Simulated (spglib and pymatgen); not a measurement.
SrGaH5: a form to analyse

```cif
data_H20Ga4Sr4
_chemical_formula_sum 'Sr4 Ga4 H20'
_space_group_name_H-M_alt 'Pnma'
_space_group_IT_number 62
_space_group_name_Hall '-P 2ac 2n'
_cell_length_a 8.70621
_cell_length_b 4.72349
_cell_length_c 8.86815
_cell_angle_alpha 90.000
_cell_angle_beta 90.000
_cell_angle_gamma 90.000
loop_
_atom_site_label
_atom_site_type_symbol
_atom_site_symmetry_multiplicity
_atom_site_Wyckoff_symbol
_atom_site_fract_x
_atom_site_fract_y
_atom_site_fract_z
_atom_site_occupancy
Sr1 Sr 4 c 0.00623 0.25000 0.18170 1
Ga1 Ga 4 c 0.16652 0.25000 0.58462 1
H1 H 8 d 0.27384 0.02494 0.17080 1
H2 H 4 c 0.01636 0.75000 0.40197 1
H3 H 4 c 0.01848 0.25000 0.91274 1
H4 H 4 c 0.21728 0.25000 0.41108 1
```

Q: Compute the powder pattern for Cu Kα radiation (λ = 1.54184 Å).

A: Simulated powder pattern, Cu Kα, λ = 1.54184 Å (kinematic, ideal powder, no thermal factors, no anomalous dispersion; the 30 strongest lines at most, above 1 %, up to 2θ = 90°):

```tsv
2θ (°)	d (Å)	I/Imax (%)	hkl
20.40	4.353	16	(200)
21.31	4.169	21	(011)
22.50	3.951	36	(102)
23.66	3.760	53	(111)
27.87	3.201	30	(210)
28.74	3.106	29	(202)
29.47	3.031	100	(112)
29.67	3.011	92	(211)
31.97	2.799	29	(103)
32.46	2.758	41	(301)
35.84	2.506	30	(013)
36.75	2.445	12	(203)
38.10	2.362	34	(020)
43.71	2.071	13	(303)
44.70	2.027	9.7	(122)
46.43	1.956	9.3	(114)
46.48	1.954	8.1	(402)
47.10	1.929	27	(411)
48.42	1.880	15	(222)
50.57	1.805	16	(123)
50.90	1.794	22	(321)
52.67	1.738	11	(105)
55.68	1.651	37	(314)
59.35	1.557	9.9	(323)
60.38	1.533	12	(512)
63.62	1.463	11	(132)
63.72	1.460	11	(231)
66.84	1.400	11	(125)
77.15	1.236	8.1	(620)
82.09	1.174	12	(334)
```

Structure: Materials Project mp-1192424, relaxed with DFT. Analysis: spglib and pymatgen, 0.01 Å.
